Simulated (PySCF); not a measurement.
Gas-phase reaction: 3 C₄H₁₀ (n-butane) ⇌ 6 CH₃ + 2 C₃H₆ (propylene)

Energies from PySCF (xtb for GFN2), thermal terms from the rigid-rotor harmonic-oscillator model, ideal gas at 1 bar. The comparison is the NASA 1993 polynomial table, which mixes measured and estimated data. S°(298 K) at PBE0/def2-TZVP differs from the NASA 1993 table for C₄H₁₀ (n-butane) (-9 J/mol/K); whether the harmonic model or the table's entry is off was not settled. † marks an energy on the PBE0/def2-TZVP geometry and frequencies; other levels use their own. MP2 and CCSD(T) freeze the core. Open shells (unrestricted): CH₃ (multiplicity 2); the rest are closed-shell singlets. GFN2 has no spin-polarisation term. MP2 isn't extrapolated to the basis-set limit; its ΔH°(298 K) is 1360.7 kJ in def2-SVP and 1341.2 kJ in def2-TZVPP. CCSD(T) isn't extrapolated to the basis-set limit. The harmonic model lacks anharmonicity and excited electronic states, which grow with temperature; levels with a mode under 35 cm⁻¹ are left out. Internal rotation in C₄H₁₀ (n-butane), C₃H₆ (propylene) is treated as a harmonic vibration of one conformer, which makes the entropy rough.

log10 K (1 bar standard state):

| T (K) | table | CCSD(T)/def2-SVP† | GFN2-xTB | MP2/def2-SVP† |
|---|---|---|---|---|
| 500 | -95.2 | -94.0 | -146.1 | -100.2 |
| 600 | -72.5 | -71.1 | -114.5 | -76.2 |
| 1000 | -27.1 | -25.3 | -51.2 | -28.4 |
| 1400 | -7.9 | -6.0 | -24.3 | -8.2 |
| 1600 | -1.9 | 0.0 | -16.0 | -2.0 |
Ten kJ in ΔG° is worth 1.04 decades in K at 500 K and 0.33 at 1600 K.
